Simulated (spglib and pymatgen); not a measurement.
Space group I-42d (No. 122); a = b = 5.607 Å, c = 10.939 Å, α = β = γ = 90.00°

```csv
atom,site,symmetry,x,y,z
Zn,4a,-4..,0.0000,0.0000,0.0000
Si,4b,-4..,0.0000,0.0000,0.5000
As,8d,.2.,0.2628,0.2500,0.1250
```

Problem. List all atoms of the conventional cell.

Solution. 16 atoms, in fractional coordinates:

```csv
atom,x,y,z
Zn,0.0000,0.0000,0.0000
Zn,0.0000,0.5000,0.2500
Zn,0.5000,0.0000,0.7500
Zn,0.5000,0.5000,0.5000
Si,0.0000,0.0000,0.5000
Si,0.0000,0.5000,0.7500
Si,0.5000,0.0000,0.2500
Si,0.5000,0.5000,0.0000
As,0.2372,0.2500,0.6250
As,0.2500,0.7372,0.8750
As,0.2500,0.7628,0.3750
As,0.2628,0.2500,0.1250
As,0.7372,0.7500,0.1250
As,0.7500,0.2372,0.3750
As,0.7500,0.2628,0.8750
As,0.7628,0.7500,0.6250
```

The structure is the DFT-relaxed one (GGA, GGA+U or r2SCAN) of Materials Project entry mp-3595. By spglib and pymatgen, symprec 0.01 Å.
